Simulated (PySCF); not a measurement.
Gas-phase reaction: 2 AlF₂ + 2 HF + 2 NH₃ → 2 AlF₃.NH₃ + H₂

Method: PySCF energies plus ideal-gas RRHO corrections (1 bar). † marks an energy on the PBE0/def2-TZVP geometry and frequencies; other levels use their own. CCSD(T) freezes the core. 6-31G* has spherical d functions here. Open shells (unrestricted): AlF₂ (multiplicity 2); the rest are closed-shell singlets. B3LYP is the form with VWN-RPA correlation. Adducts (AlF₃.NH₃) have no counterpoise correction, and HF, PBE, BLYP, B3LYP and PBE0 lack dispersion. AlF₃.NH₃: computed as isolated molecules; such fragments, hydroxides, amides, oligomers or adducts are transient or little studied in the gas. CCSD(T) isn't extrapolated to the basis-set limit; its ΔH°(298 K) is -980.6 kJ in def2-SVP and -923.6 kJ in def2-TZVPP. The harmonic model lacks anharmonicity and excited electronic states, which grow with temperature; levels with a mode under 35 cm⁻¹ are left out. Soft modes under 120 cm⁻¹ make the harmonic entropy rough for AlF₃.NH₃.

ΔH° and ΔS° at 298 K: B3LYP/6-31G* -1006 kJ, -440 J/K; BLYP/def2-TZVP† -860 kJ, -431 J/K; CCSD(T)/def2-SVP† -981 kJ, -431 J/K; HF/def2-TZVP† -854 kJ, -431 J/K; M06-2X/def2-TZVP† -950 kJ, -431 J/K.

Question: With the heat capacities included, give log10 K (1 bar) at 500, 800, 1200, 1600, 2500 K from B3LYP/6-31G*, BLYP/def2-TZVP†, CCSD(T)/def2-SVP†, HF/def2-TZVP†, M06-2X/def2-TZVP†.

Answer: 
| T (K) | B3LYP/6-31G* | BLYP/def2-TZVP† | CCSD(T)/def2-SVP† | HF/def2-TZVP† | M06-2X/def2-TZVP† |
|---|---|---|---|---|---|
| 500 | 82.2 | 67.5 | 80.1 | 66.8 | 76.9 |
| 800 | 43.2 | 34.2 | 42.0 | 33.7 | 40.1 |
| 1200 | 21.9 | 16.0 | 21.2 | 15.7 | 19.9 |
| 1600 | 11.4 | 7.1 | 11.0 | 6.9 | 10.0 |
| 2500 | 0.4 | -2.2 | 0.4 | -2.3 | -0.3 |
